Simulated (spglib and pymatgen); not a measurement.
The cell below is in an arbitrary setting: basis, origin, orientation and order of atoms are not standard.

```xyz
9
Lattice="-5.0418 -3.6485 -4.1460 -5.1200 -4.1182 -0.6721 -1.1296 5.9954 4.3243" Properties=species:S:1:pos:R:3 pbc="T T T"
P     -3.8853    -2.9664    -1.8356
P     -7.6491    -3.5568    -2.0003
P     -6.3320    -0.2639     0.2442
Ti    -6.6382     1.1432     2.1971
Ti    -5.9027    -2.9040    -0.1031
Ti    -4.7255    -0.6251    -1.5380
Ti    -4.2412     1.4178     0.5187
Ti    -2.5515     2.5735     2.4826
Ti    -7.7225    -5.3010    -4.0073
```

**Question.** Find the space group, the conventional cell and the occupied Wyckoff positions.

**Answer.** Hexagonal, point group -6m2, Pearson symbol hP9; the primitive cell holds 9 atoms. Sites, in one of the equivalent choices of origin:

Space group P-62m (No. 189); a = b = 6.605 Å, c = 3.506 Å, α = β = 90.00°, γ = 120.00°

| atom | site | symmetry | x | y | z |
|---|---|---|---|---|---|
| Ti | 3g | m2m | 0.7460 | 0.7460 | 0.5000 |
| Ti | 3f | m2m | 0.0000 | 0.5916 | 0.0000 |
| P | 1a | -62m | 0.0000 | 0.0000 | 0.0000 |
| P | 2d | -6.. | 0.3333 | 0.6667 | 0.5000 |

Structure: Materials Project mp-30218, relaxed with DFT. By spglib and pymatgen, symprec 0.01 Å.
